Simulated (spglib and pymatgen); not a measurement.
# CeCuPb: a form to analyse

```yaml
crystal:
  lattice:
    - [4.66151, 0.00000, 0.00000]
    - [-2.33075, 4.03699, 0.00000]
    - [0.00000, 0.00000, 7.76732]
  atoms:
    - { symbol: Ce, position: [0.00000, 0.00000, 0.50953] }
    - { symbol: Ce, position: [0.00000, 0.00000, 0.00953] }
    - { symbol: Cu, position: [0.33333, 0.66667, 0.82847] }
    - { symbol: Cu, position: [0.66667, 0.33333, 0.32847] }
    - { symbol: Pb, position: [0.33333, 0.66667, 0.24367] }
    - { symbol: Pb, position: [0.66667, 0.33333, 0.74367] }
```

### Question
Compute the reciprocal basis b1, b2, b3 (a_i·b_j = 2π δ_ij).

### Answer
rows in 1/Å:
```
1.3479  0.7782  0.0000
0.0000  1.5564  0.0000
0.0000  0.0000  0.8089
```

Zone volume 1.697 Å⁻³.

### Question
Reduce the Γ-centred 6×6×3 Monkhorst–Pack mesh by symmetry and time reversal: how many points are left?

### Answer
14 of 108.

Coordinates from mp-1096897 of the Materials Project (computed, not measured). Analysis: spglib and pymatgen, 0.01 Å.
